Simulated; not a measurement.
# Y on Cu(110): change of the work function, part 2 of 4

How does Y on the hollow site change the work function of Cu(110) as the layer fills?

Plane-wave DFT, PBE, built-in PAW.

So far, work function, upper face (eV): step 2 (the clean slab) 4.43.

## (3) Adsorbate added, k-mesh 4×4×1, coverage 0.111 ML

System of this step: YCu36 (Y/Cu(110)). The cell holds 37 atoms: 36 Cu and 1 Y. Cell: a = 10.830 Å, b = 7.658 Å, c = 24.267 Å, α = 90.0°, β = 90.0°, γ = 90.0°. Vacuum lies along c.

The clean slab as it ended is repeated in the plane and the adsorbate is set on one face; the cell's size fixes the coverage, and the k-mesh shrinks with it to keep the sampling density about even. Adsorbate and upper layers relax, since the dipole depends on the height.

input.yaml

```yaml
crystal:
  lattice:
    - [10.83, 0.0, 0.0]
    - [0.0, 7.6579664403, 0.0]
    - [0.0, 0.0, 24.2674481346]
  atoms:
    - { symbol: Cu, position: [0.1666666667, 0.1666666667, 0.3708671777] }
    - { symbol: Cu, position: [0.0, 0.0, 0.4234614074] }
    - { symbol: Cu, position: [0.1666666667, 0.1666666667, 0.4791890604] }
    - { symbol: Cu, position: [0.0, 0.0, 0.5272511853] }
    - { symbol: Cu, position: [0.1666666667, 0.5, 0.3708671777] }
    - { symbol: Cu, position: [0.0, 0.3333333333, 0.4234614074] }
    - { symbol: Cu, position: [0.1666666667, 0.5, 0.4791890604] }
    - { symbol: Cu, position: [0.0, 0.3333333333, 0.5272511853] }
    - { symbol: Cu, position: [0.1666666667, 0.8333333333, 0.3708671777] }
    - { symbol: Cu, position: [0.0, 0.6666666667, 0.4234614074] }
    - { symbol: Cu, position: [0.1666666667, 0.8333333333, 0.4791890604] }
    - { symbol: Cu, position: [0.0, 0.6666666667, 0.5272511853] }
    - { symbol: Cu, position: [0.5, 0.1666666667, 0.3708671777] }
    - { symbol: Cu, position: [0.3333333333, 0.0, 0.4234614074] }
    - { symbol: Cu, position: [0.5, 0.1666666667, 0.4791890604] }
    - { symbol: Cu, position: [0.3333333333, 0.0, 0.5272511853] }
    - { symbol: Cu, position: [0.5, 0.5, 0.3708671777] }
    - { symbol: Cu, position: [0.3333333333, 0.3333333333, 0.4234614074] }
    - { symbol: Cu, position: [0.5, 0.5, 0.4791890604] }
    - { symbol: Cu, position: [0.3333333333, 0.3333333333, 0.5272511853] }
    - { symbol: Cu, position: [0.5, 0.8333333333, 0.3708671777] }
    - { symbol: Cu, position: [0.3333333333, 0.6666666667, 0.4234614074] }
    - { symbol: Cu, position: [0.5, 0.8333333333, 0.4791890604] }
    - { symbol: Cu, position: [0.3333333333, 0.6666666667, 0.5272511853] }
    - { symbol: Cu, position: [0.8333333333, 0.1666666667, 0.3708671777] }
    - { symbol: Cu, position: [0.6666666667, 0.0, 0.4234614074] }
    - { symbol: Cu, position: [0.8333333333, 0.1666666667, 0.4791890604] }
    - { symbol: Cu, position: [0.6666666667, 0.0, 0.5272511853] }
    - { symbol: Cu, position: [0.8333333333, 0.5, 0.3708671777] }
    - { symbol: Cu, position: [0.6666666667, 0.3333333333, 0.4234614074] }
    - { symbol: Cu, position: [0.8333333333, 0.5, 0.4791890604] }
    - { symbol: Cu, position: [0.6666666667, 0.3333333333, 0.5272511853] }
    - { symbol: Cu, position: [0.8333333333, 0.8333333333, 0.3708671777] }
    - { symbol: Cu, position: [0.6666666667, 0.6666666667, 0.4234614074] }
    - { symbol: Cu, position: [0.8333333333, 0.8333333333, 0.4791890604] }
    - { symbol: Cu, position: [0.6666666667, 0.6666666667, 0.5272511853] }
    - { symbol: "Y", position: [0.1666666667, 0.1666666667, 0.6291328223] }
kpoints:
  mp_grid: { grid: [4, 4, 1] }
hamiltonian:
  xc: pbe
scf:
  occupations: { method: fermi_dirac, width: 0.1 }
  convergence: { dr2_threshold: 1.0e-08 }
efield:
  axis: 3
  dipole_correction: true
  ramp_position: 0.97
  ramp_width: 0.06
relax:
  f_tol: 0.02
  max_steps: 60
  constraints:
    - { sites: [0, 1, 4, 5, 8, 9, 12, 13, 16, 17, 20, 21, 24, 25, 28, 29, 32, 33] }
output:
  write_potential: true
  write_density: true
  volumetric_format: npy
```

Launch:

```sh
$ dft run input.yaml --threads 4 --pin off --max-ram 16384MiB --backend cpu --events-out ev --progress --plain --runs-dir out
```

Numbers of over 12 decimals in the logs are rounded to 6 here.

Log:

```text
[...]
Crystal: 37 atoms, lattice volume = 2012.640 Å³
Basis set: ecut = 420 eV, 39325 PW (Γ), exchange–correlation on 150×108×360 points (8 copies of the dense FFT grid, shifted against one another)
Bands: 417, of which v1, the nominal top of the filled ones, is band 348 counted from 1 (347 counted from 0)
Symmetry: 4 space group operations
[...]
k-points: 9 of 16
[...]
SCF iter   1: F=—  HF=-242337.338341 eV  |F-HF|=—  |Δ(HF+E_count)|=         —  Δρ=3.43e-3  dr2=1.82e0  ethr=1.77e-3  p=0.560 e·Å  D=5.03e-2 V/Å  ΔV_dip=-1.22 eV  dr2_dipole=2.19e-1  V_vac-E_F(+/−)=3.14/4.36 eV  ⟨swp⟩=10.8  Hψ=18961  notcnv=0  defer=129
[...]
SCF iter  16: F=-242337.293584 eV  HF=-242337.293584 eV  |F-HF|=3.94e-8  |Δ(HF+E_count)|=   5.97e-9  Δρ=3.84e-7  dr2=3.97e-9  ethr=1.44e-12  p=0.603 e·Å  D=5.42e-2 V/Å  ΔV_dip=-1.32 eV  dr2_dipole=7.05e-11  V_vac-E_F(+/−)=3.08/4.40 eV  ⟨swp⟩=7.1  Hψ=23623  notcnv=0
SCF 1 converged in 16 iterations: F = -242337.293584 eV  dr2 = 3.97e-9
[...]
relax step   1: F+E_penalty+E_count = -242337.29358416 eV  Δ(F+E_penalty+E_count) = +0.000e0 eV  max|allowed force component| = 2.453e0 eV/Å  Δτ_max = 0.0000 Å  (16 SCF iters, accepted)
[...]
SCF iter  13: F=-242337.815956 eV  HF=-242337.815956 eV  |F-HF|=5.37e-8  |Δ(HF+E_count)|=   3.53e-8  Δρ=4.77e-7  dr2=4.00e-9  ethr=1.44e-12  p=0.635 e·Å  D=5.71e-2 V/Å  ΔV_dip=-1.38 eV  dr2_dipole=3.11e-11  V_vac-E_F(+/−)=3.01/4.40 eV  ⟨swp⟩=7.2  Hψ=25417  notcnv=0
SCF 2 converged in 13 iterations: F = -242337.815956 eV  dr2 = 4.00e-9
relax step   2: F+E_penalty+E_count = -242337.81595623 eV  Δ(F+E_penalty+E_count) = -5.224e-1 eV  max|allowed force component| = 2.380e0 eV/Å  Δτ_max = 0.1964 Å  (13 SCF iters, accepted)
SCF iter   1: F=—  HF=-242338.319321 eV  |F-HF|=—  |Δ(HF+E_count)|=         —  Δρ=2.10e-3  dr2=1.07e-1  ethr=9.97e-5  p=0.635 e·Å  D=5.71e-2 V/Å  ΔV_dip=-1.38 eV  dr2_dipole=1.24e-3  V_vac-E_F(+/−)=3.03/4.41 eV  ⟨swp⟩=4.7  Hψ=9291  notcnv=0  defer=349
[...]
SCF iter  13: F=-242338.300062 eV  HF=-242338.300062 eV  |F-HF|=2.05e-8  |Δ(HF+E_count)|=   6.00e-8  Δρ=5.83e-7  dr2=8.12e-9  ethr=1.44e-12  p=0.656 e·Å  D=5.90e-2 V/Å  ΔV_dip=-1.43 eV  dr2_dipole=1.04e-9  V_vac-E_F(+/−)=2.97/4.40 eV  ⟨swp⟩=8.7  Hψ=22859  notcnv=0
SCF 3 converged in 13 iterations: F = -242338.300062 eV  dr2 = 8.12e-9
relax step   3: F+E_penalty+E_count = -242338.30006211 eV  Δ(F+E_penalty+E_count) = -4.841e-1 eV  max|allowed force component| = 1.964e0 eV/Å  Δτ_max = 0.1958 Å  (13 SCF iters, accepted)
[...]
relax step   4: F+E_penalty+E_count = -242338.63081708 eV  Δ(F+E_penalty+E_count) = -3.308e-1 eV  max|allowed force component| = 1.163e0 eV/Å  Δτ_max = 0.1982 Å  (13 SCF iters, accepted)
[...]
relax step   5: F+E_penalty+E_count = -242338.80601695 eV  Δ(F+E_penalty+E_count) = -1.752e-1 eV  max|allowed force component| = 6.069e-1 eV/Å  Δτ_max = 0.2000 Å  (14 SCF iters, accepted)
[...]
relax step   6: F+E_penalty+E_count = -242338.86084560 eV  Δ(F+E_penalty+E_count) = -5.483e-2 eV  max|allowed force component| = 1.298e-1 eV/Å  Δτ_max = 0.1421 Å  (13 SCF iters, accepted)
SCF iter   1: F=—  HF=-242338.864429 eV  |F-HF|=—  |Δ(HF+E_count)|=         —  Δρ=5.87e-4  dr2=3.65e-3  ethr=3.78e-6  p=0.568 e·Å  D=5.11e-2 V/Å  ΔV_dip=-1.24 eV  dr2_dipole=3.03e-7  V_vac-E_F(+/−)=3.17/4.41 eV  ⟨swp⟩=3.0  Hψ=8104  notcnv=0  defer=359
[...]
SCF iter  10: F=-242338.863505 eV  HF=-242338.863505 eV  |F-HF|=1.57e-7  |Δ(HF+E_count)|=   3.51e-8  Δρ=6.28e-7  dr2=7.19e-9  ethr=1.44e-12  p=0.569 e·Å  D=5.12e-2 V/Å  ΔV_dip=-1.24 eV  dr2_dipole=2.92e-11  V_vac-E_F(+/−)=3.17/4.41 eV  ⟨swp⟩=8.9  Hψ=22819  notcnv=0
SCF 7 converged in 10 iterations: F = -242338.863505 eV  dr2 = 7.19e-9
relax step   7: F+E_penalty+E_count = -242338.86350526 eV  Δ(F+E_penalty+E_count) = -2.660e-3 eV  max|allowed force component| = 1.062e-2 eV/Å  Δτ_max = 0.0182 Å  (10 SCF iters, accepted)
NSCF: frozen V_eff on 9 k-points
the band table was solved once a step of the walk had ended and its energy, with any forces and stress, was formed, with the checks that follow a solve (15979 applications of the Hamiltonian). They found nothing against the state; the energy, forces and stress were not computed again (output.eigenvalues in the input reference)
WARN: The output density's exchange-correlation potential varies sharply where the density is thin. Do not read a vacuum level from v_tot or v_xc, or from such a field of the output density. On a cell that repeats whose density bears no net charge and no dipole along the vacuum's axis use v_es (v_loc + v_h of the components); under efield.dipole_correction with no amplitude use v_es + v_field, which holds any externa [...]
SCF converged after 10 iterations
Free energy (F): -242338.863505 eV
[...]
Internal energy: -242338.323142 eV  (E = F + TS)
E sigma→0 (E₀):  -242338.593324 eV
Entropy (-TS):   -0.540363 eV (-14.604 meV/atom)
Fermi energy:    0.801558 eV
Dipole field:    D = 0.051159 V/Å  (p = 0.569014 e·Å, saw-weighted, corrected)
Work function:   Φ+ = 3.1693 eV   Φ− = 4.4108 eV
[...]
--- Forces (eV/Å), atoms counted from 1 ---
  atom   1  Cu     0.00000000     0.00000000     0.32818407
  atom   2  Cu     0.01500399    -0.06037983    -0.41623815
  atom   3  Cu     0.00000000     0.00000000     0.00046273
  atom   4  Cu    -0.00743740    -0.00805603    -0.00348764
  atom   5  Cu     0.00000000    -0.00665506     0.54358703
  atom   6  Cu     0.01500399     0.06037983    -0.41623815
  atom   7  Cu     0.00000000     0.00621010    -0.00180749
  atom   8  Cu    -0.00743740     0.00805603    -0.00348764
  atom   9  Cu     0.00000000     0.00665506     0.54358703
  atom  10  Cu     0.14261949     0.00000000    -0.22768810
  atom  11  Cu    -0.00000000    -0.00621010    -0.00180749
  atom  12  Cu    -0.00372967     0.00000000    -0.00675066
  atom  13  Cu    -0.00651358     0.00000000     0.37810428
  atom  14  Cu    -0.01500399    -0.06037983    -0.41623815
  atom  15  Cu     0.00065706     0.00000000    -0.00033711
  atom  16  Cu     0.00743740    -0.00805603    -0.00348764
  atom  17  Cu    -0.01448545     0.01279651     0.38367061
  atom  18  Cu    -0.01500399     0.06037983    -0.41623815
  atom  19  Cu    -0.00019213     0.00300237     0.00170999
  atom  20  Cu     0.00743740     0.00805603    -0.00348764
  atom  21  Cu    -0.01448545    -0.01279651     0.38367061
  atom  22  Cu    -0.14261949     0.00000000    -0.22768810
  atom  23  Cu    -0.00019213    -0.00300237     0.00170999
  atom  24  Cu     0.00372967     0.00000000    -0.00675066
  atom  25  Cu     0.00651358     0.00000000     0.37810428
  atom  26  Cu    -0.00000000    -0.05200667    -0.51562920
  atom  27  Cu    -0.00065706     0.00000000    -0.00033711
  atom  28  Cu     0.00000000     0.00065726     0.00021273
  atom  29  Cu     0.01448545     0.01279651     0.38367061
  atom  30  Cu    -0.00000000     0.05200667    -0.51562920
  atom  31  Cu     0.00019213     0.00300237     0.00170999
  atom  32  Cu    -0.00000000    -0.00065726     0.00021273
  atom  33  Cu     0.01448545    -0.01279651     0.38367061
  atom  34  Cu    -0.00000000     0.00000000    -0.54445427
  atom  35  Cu     0.00019213    -0.00300237     0.00170999
  atom  36  Cu     0.00000000     0.00000000     0.00315396
  atom  37  Y      0.00000000     0.00000000     0.01062326
  max |Σ_I F_I| component: 2.81e-5 eV/Å
--- Band table (eV; the first three rows and the last of 9) ---
  k-point 0: bands = [... 344 lower, -0.0470, 0.5798, 0.6415, 0.7270, 0.7999, 0.8359, 0.8459, 1.4606, ... 65 higher]
  k-point 1: bands = [... 344 lower, 0.1959, 0.2004, 0.3864, 0.9465, 0.9521, 1.1470, 1.2977, 1.3292, ... 65 higher]
  k-point 2: bands = [... 344 lower, 0.7167, 0.7684, 0.8122, 0.8569, 1.0820, 1.1074, 1.1422, 1.2051, ... 65 higher]
  k-point 8: bands = [... 344 lower, 0.6701, 0.8512, 0.8607, 0.9118, 0.9452, 0.9485, 0.9613, 0.9726, ... 65 higher]
--- Relaxed structure (7 steps of the walk, 7 accepted, 0 SCFs on fresh bases) ---
  F+E_penalty+E_count = -242338.86350526 eV   max|allowed force component| = 1.062e-2 eV/Å
  atoms:
    - { symbol: Cu, position: [0.166667, 0.166667, 0.3708671777] }
    - { symbol: Cu, position: [1.6666659794015235e-11, 1.6666659794015232e-11, 0.4234614074] }
    - { symbol: Cu, position: [0.166667, 0.166667, 0.477236] }
    - { symbol: Cu, position: [-0.00931551, 0.000459483, 0.527679] }
    - { symbol: Cu, position: [0.166667, 0.500000, 0.3708671777] }
    - { symbol: Cu, position: [1.6666659794015235e-11, 0.333333, 0.4234614074] }
    - { symbol: Cu, position: [0.166667, 0.497860, 0.483381] }
    - { symbol: Cu, position: [-0.00931551, 0.332874, 0.527679] }
    - { symbol: Cu, position: [0.166667, 0.833333, 0.3708671777] }
    - { symbol: Cu, position: [1.6666659794015235e-11, 0.666667, 0.4234614074] }
    - { symbol: Cu, position: [0.166667, 0.835473, 0.483381] }
    - { symbol: Cu, position: [-0.00404503, 0.666667, 0.528694] }
    - { symbol: Cu, position: [0.500000, 0.166667, 0.3708671777] }
    - { symbol: Cu, position: [0.333333, 1.6666659794015232e-11, 0.4234614074] }
    - { symbol: Cu, position: [0.503541, 0.166667, 0.477637] }
    - { symbol: Cu, position: [0.342649, 0.000459483, 0.527679] }
    - { symbol: Cu, position: [0.500000, 0.500000, 0.3708671777] }
    - { symbol: Cu, position: [0.333333, 0.333333, 0.4234614074] }
    - { symbol: Cu, position: [0.502244, 0.501596, 0.478121] }
    - { symbol: Cu, position: [0.342649, 0.332874, 0.527679] }
    - { symbol: Cu, position: [0.500000, 0.833333, 0.3708671777] }
    - { symbol: Cu, position: [0.333333, 0.666667, 0.4234614074] }
    - { symbol: Cu, position: [0.502244, 0.831737, 0.478121] }
    - { symbol: Cu, position: [0.337378, 0.666667, 0.528694] }
    - { symbol: Cu, position: [0.833333, 0.166667, 0.3708671777] }
    - { symbol: Cu, position: [0.666667, 1.6666659794015232e-11, 0.4234614074] }
    - { symbol: Cu, position: [0.829793, 0.166667, 0.477637] }
    - { symbol: Cu, position: [0.666667, -0.000824672, 0.527406] }
    - { symbol: Cu, position: [0.833333, 0.500000, 0.3708671777] }
    - { symbol: Cu, position: [0.666667, 0.333333, 0.4234614074] }
    - { symbol: Cu, position: [0.831089, 0.501596, 0.478121] }
    - { symbol: Cu, position: [0.666667, 0.334158, 0.527406] }
    - { symbol: Cu, position: [0.833333, 0.833333, 0.3708671777] }
    - { symbol: Cu, position: [0.666667, 0.666667, 0.4234614074] }
    - { symbol: Cu, position: [0.831089, 0.831737, 0.478121] }
    - { symbol: Cu, position: [0.666667, 0.666667, 0.527819] }
    - { symbol: Y, position: [0.166667, 0.166667, 0.590634] }
```

Elapsed: 47 min, on 4 threads of Arm Neoverse V2, shared host; peak memory 9.5 GiB; 3.1 h of CPU time.

Step by step:

```tsv
step	energy less that of the first step (eV)	largest force component (eV/Å)
1	0.0000	2.4532
2	-0.5224	2.3797
3	-1.0065	1.9642
4	-1.3372	1.1634
5	-1.5124	0.6069
6	-1.5673	0.1298
7	-1.5699	0.0106
```

The run keeps the 4 symmetry operations that it works with, so distortions that break them were not tested.

The atoms that moved most (Å):

```tsv
atom	dx	dy	dz	length
Y37	0.000	0.000	-0.934	0.934
Cu7	0.000	-0.016	0.102	0.103
Cu11	0.000	0.016	0.102	0.103
Cu8	-0.101	-0.004	0.010	0.101
Cu4	-0.101	0.004	0.010	0.101
Cu20	0.101	-0.004	0.010	0.101
Cu16	0.101	0.004	0.010	0.101
Cu12	-0.044	0.000	0.035	0.056
```

The relaxed structure:

```xyz
37
Lattice="10.8300 0.0000 0.0000 0.0000 7.6580 0.0000 0.0000 0.0000 24.2674" Properties=species:S:1:pos:R:3
Cu    1.8050    1.2763    9.0000
Cu    0.0000    0.0000   10.2763
Cu    1.8050    1.2763   11.5813
Cu   -0.1009    0.0035   12.8054
Cu    1.8050    3.8290    9.0000
Cu    0.0000    2.5527   10.2763
Cu    1.8050    3.8126   11.7304
Cu   -0.1009    2.5491   12.8054
Cu    1.8050    6.3816    9.0000
Cu    0.0000    5.1053   10.2763
Cu    1.8050    6.3980   11.7304
Cu   -0.0438    5.1053   12.8301
Cu    5.4150    1.2763    9.0000
Cu    3.6100    0.0000   10.2763
Cu    5.4533    1.2763   11.5910
Cu    3.7109    0.0035   12.8054
Cu    5.4150    3.8290    9.0000
Cu    3.6100    2.5527   10.2763
Cu    5.4393    3.8412   11.6028
Cu    3.7109    2.5491   12.8054
Cu    5.4150    6.3816    9.0000
Cu    3.6100    5.1053   10.2763
Cu    5.4393    6.3694   11.6028
Cu    3.6538    5.1053   12.8301
Cu    9.0250    1.2763    9.0000
Cu    7.2200    0.0000   10.2763
Cu    8.9867    1.2763   11.5910
Cu    7.2200   -0.0063   12.7988
Cu    9.0250    3.8290    9.0000
Cu    7.2200    2.5527   10.2763
Cu    9.0007    3.8412   11.6028
Cu    7.2200    2.5590   12.7988
Cu    9.0250    6.3816    9.0000
Cu    7.2200    5.1053   10.2763
Cu    9.0007    6.3694   11.6028
Cu    7.2200    5.1053   12.8088
Y     1.8050    1.2763   14.3332
```

This step gave:

```
energy at zero smearing        : -242338.5933 eV
work function, upper face      : 3.169 eV
work function, lower face      : 4.411 eV
dipole along the normal        : 0.5690 e·Å
step between the vacuum levels : -1.241 eV
```

Running mean over 1.276 Å of the planar mean; the ramp of the sawtooth is left out. The electron's electrostatic potential energy less the Fermi level by z:

z (Å), electron's electrostatic potential energy less the Fermi level (eV) and a bar from the least value:
```
      3.0       4.41 ##############################
      3.5       4.41 ##############################
      4.0       4.41 ##############################
      4.5       4.41 ##############################
      5.0       4.41 ##############################
      5.5       4.40 ##############################
      6.0       4.39 ##############################
      6.5       4.34 ##############################
      7.0       4.16 #############################
      7.5       3.54 ############################
      8.0       0.97 #######################
      8.5      -3.82 ############
      9.0      -7.49 ####
      9.5      -8.47 ##
     10.0      -8.62 ##
     10.5      -8.35 ###
     11.0      -8.19 ###
     11.5      -8.71 ##
     12.0      -9.53 
     12.5      -9.28 #
     13.0      -7.11 #####
     13.5      -3.04 ##############
     14.0       0.39 #####################
     14.5       1.52 ########################
     15.0       2.18 #########################
     15.5       2.76 ##########################
     16.0       3.03 ###########################
     16.5       3.12 ###########################
     17.0       3.15 ###########################
     17.5       3.16 ###########################
     18.0       3.17 ###########################
     18.5       3.17 ###########################
     19.0       3.17 ###########################
     19.5       3.17 ###########################
     20.0       3.17 ###########################
     20.5       3.17 ###########################
     21.0       3.17 ###########################
```

The relaxation took 7 steps and lowered the energy by 1.6 eV; the largest force on the free atoms ends at 0.011 eV/Å.

The covered face has 3.17 eV, -1.26 eV against the clean one; the bare back face has moved by -0.02 eV, a measure of how thin the slab is.

(Continued in part 3 of 4.)

[Logs are printed without paths, hosts, clocks, repeated set-up lines and the standing remarks that a program may print on its own settings, such as how far it seeks lower states.]

[Hosts, paths, dates, database ids (printed as entryN), source tags and the programs' standing remarks are cut or masked in the printed files.]

[Maps of the electrostatic potential energy from the program leave out the sawtooth potential of an applied field or a dipole correction, so their vacuum need not be flat; planar profiles and work functions include it.]
